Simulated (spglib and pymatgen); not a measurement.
Tb₂MgCu₂ structure problem

Tb$_{2}$MgCu$_{2}$: tetragonal, a = 7.6151 Å, b = 7.6151 Å, c = 3.6950 Å, α = 90.00°, β = 90.00°, γ = 90.00°.

Problem. Give the spacings of the planes (012) and (120) and the angle between them.

Solution. d(012) = 1.795 Å, d(120) = 3.406 Å, angle between normals 77.8°; both lie in the zone [-4 2 -1].

Problem. Compute d for (0 -1 2) and (3 -1 0) and their interplanar angle.

Solution. d(0 -1 2) = 1.795 Å, d(3 -1 0) = 2.408 Å, angle between normals 85.7°; both lie in the zone [263].

Problem. Give the spacings of the planes (133) and (2 1 -2) and the angle between them.

Solution. d(133) = 1.097 Å, d(2 1 -2) = 1.624 Å, angle between normals 129.0°; both lie in the zone [-9 8 -5].

Coordinates from mp-1205707 of the Materials Project (computed, not measured). Worked out with spglib and pymatgen to 0.01 Å.
